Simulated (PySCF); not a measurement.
Gas-phase reaction: Na₂Br₂ = 2 Na + Br₂

Computed with PySCF and rigid-rotor harmonic-oscillator thermochemistry at 1 bar. † marks an energy on the PBE0/def2-TZVP geometry and frequencies; other levels use their own. MP2 and CCSD(T) freeze the core. 6-31G* has spherical d functions here. Open shells (unrestricted): Na (multiplicity 2); the rest are closed-shell singlets. B3LYP is the form with VWN-RPA correlation. For Na the outer core is correlated in a valence basis, which is rough. Br: all electrons, no relativistic terms. MP2 isn't extrapolated to the basis-set limit; its ΔH°(298 K) is 731.6 kJ in def2-SVP and 715.5 kJ in def2-TZVPP. CCSD(T) isn't extrapolated to the basis-set limit; its ΔH°(298 K) is 720.4 kJ in def2-SVP and 709.8 kJ in def2-TZVPP. The harmonic model lacks anharmonicity and excited electronic states, which grow with temperature; levels with a mode under 35 cm⁻¹ are left out. Soft modes under 120 cm⁻¹ make the harmonic entropy rough for Na₂Br₂.

```csv
level,"ΔE electronic, kJ","ΔH°(298 K), kJ","ΔS°(298 K), J/K","ΔG°(800 K), kJ"
B3LYP/6-31G*,690,688,199,530
CCSD(T)/def2-SVP†,722,720,199,562
HF/6-31G*,676,675,198,518
M06-2X/def2-TZVP†,740,738,199,580
MP2/def2-SVP†,733,732,199,574
MP2/def2-TZVPP†,717,715,199,557
PBE/def2-SVP,676,674,200,515
PBE0/def2-QZVP†,680,678,199,520
PBE0/def2-TZVP,685,683,199,525
r2SCAN/def2-TZVP†,717,716,199,557
ωB97M-V/def2-TZVP†,723,721,199,563
```
ΔH° is lowest at PBE/def2-SVP and highest at M06-2X/def2-TZVP†. No reference value is set beside these.
